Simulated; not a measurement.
Consider the formation energy of AlP (CsCl type, Pm-3m) from the elements. Reaction: P (black phosphorus) + Al (fcc) → AlP (CsCl type). The sign is products less reactants. The value is per atom of the solid.

AlP (CsCl type, Pm-3m), 2 atoms in the cell; this is a structure built by hand that this text hasn't matched to a measured one, k-point mesh 12×12×12 on the run's own vectors.
```yaml
crystal:
  lattice:
    - [3.07177, 0.00000, 0.00000]
    - [0.00000, 3.07177, 0.00000]
    - [0.00000, 0.00000, 3.07177]
  atoms:
    - { symbol: Al, position: [0.00000, 0.00000, 0.00000] }
    - { symbol: P, position: [0.50000, 0.50000, 0.50000] }
```

P (black phosphorus, Cmce), 4 atoms in the cell, k-point mesh 10×8×10 on the run's own vectors. Conventional cell: a = 3.323 Å, b = 10.194 Å, c = 4.161 Å, α = β = γ = 90.00°.

Al (fcc, Fm-3m), 1 atom in the cell, k-point mesh 26×26×26 on the run's own vectors. Conventional cell: a = 3.9834 Å, b = 3.9834 Å, c = 3.9834 Å, α = 90.00°, β = 90.00°, γ = 90.00°.

All numbers come from an electronic-structure code, plane waves with PAW, the program's default PAW set, cutoff 420 eV. The structures are at rest with PBE+D3(BJ); other levels are single points on them. Neutral cells; Fermi-Dirac smearing of at most 0.10 eV in the solids, energies taken to zero width. The lattices are those relaxed with PBE+D3(BJ), so at other levels the solids can be strained. A dispersion term (D3(BJ), or D4 for r2SCAN) was computed beside these levels and is taken off wherever the name lacks it. Static lattices, no vibrational contributions.

Problem. Estimate the value that PBE returns for this input.

Solution. 0.11 eV/atom, for P (black phosphorus) + Al (fcc) → AlP (CsCl type).
